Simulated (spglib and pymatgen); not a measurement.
Space group Cmcm (No. 63); a = 4.204 Å, b = 14.561 Å, c = 9.301 Å, α = 90.00°, β = 90.00°, γ = 90.00°

| atom | site | symmetry | x | y | z |
|---|---|---|---|---|---|
| La | 4c | m2m | 0.0000 | 0.2502 | 0.7500 |
| Yb | 4a | 2/m.. | 0.0000 | 0.0000 | 0.0000 |
| Se | 4c | m2m | 0.0000 | 0.1083 | 0.2500 |
| Se | 8f | m.. | 0.0000 | 0.3611 | 0.0778 |

In the conventional cell, repeated periodically, the Yb atom at (0.0000, 0.0000, 0.0000) of the first cell is removed; no atom relaxes.

Question: Give the symmetry of the changed crystal and its independent sites.

Answer: Monoclinic, point group 2/m (order 4, from 8), Pearson symbol mP19. Sites in one of the equivalent settings:

Space group P2/m (No. 10); a = 9.3007 Å, b = 4.2044 Å, c = 14.5615 Å, α = β = γ = 90.00°

```
atom  site  symmetry       x       y       z
----  ----  --------  ------  ------  ------
La      2n         m  0.2500  0.5000  0.2498
La      2m         m  0.2500  0.0000  0.7498
Yb      1d       2/m  0.5000  0.0000  0.0000
Se      2n         m  0.2500  0.5000  0.6083
Se      2m         m  0.2500  0.0000  0.1083
Se      2m         m  0.0778  0.0000  0.3611
Se      2n         m  0.0778  0.5000  0.8611
Se      2n         m  0.5778  0.5000  0.1389
Se      2m         m  0.4222  0.0000  0.3611
Yb      1h       2/m  0.5000  0.5000  0.5000
Yb      1f       2/m  0.0000  0.5000  0.5000
```

The structure is the DFT-relaxed one (GGA, GGA+U or r2SCAN) of Materials Project entry mp-11784. Worked out with spglib and pymatgen to 0.01 Å.
